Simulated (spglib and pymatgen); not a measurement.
```
La2H5
1.0
   -2.79171     2.79171     5.66711
    2.79171    -2.79171     5.66711
    2.79171     2.79171    -5.66711
La H
4 10
Direct
  0.50419   0.00419   0.50000
  0.75419   0.75419   0.00000
  0.24581   0.24581   0.00000
  0.99581   0.49581   0.50000
  0.60581   0.62500   0.48081
  0.37500   0.39419   0.51919
  0.14419   0.12500   0.51919
  0.87500   0.85581   0.48081
  0.14419   0.62500   0.01919
  0.37500   0.85581   0.98081
  0.60581   0.12500   0.98081
  0.87500   0.39419   0.01919
  0.75000   0.25000   0.50000
  0.00000   0.00000   0.00000
```

Problem. Compute the reciprocal basis b1, b2, b3 (a_i·b_j = 2π δ_ij).

Solution. rows in 1/Å:
```
0.0000  1.1253  0.5544
1.1253  0.0000  0.5544
1.1253  1.1253  0.0000
```

Zone volume 1.404 Å⁻³.

Problem. Reduce the Γ-centred 12×12×12 Monkhorst–Pack mesh by symmetry and time reversal: how many points are left?

Solution. 163 of 1728.

The structure is the DFT-relaxed one (GGA, GGA+U or r2SCAN) of Materials Project entry mp-1104116. (spglib and pymatgen; tolerance 0.01 Å.)
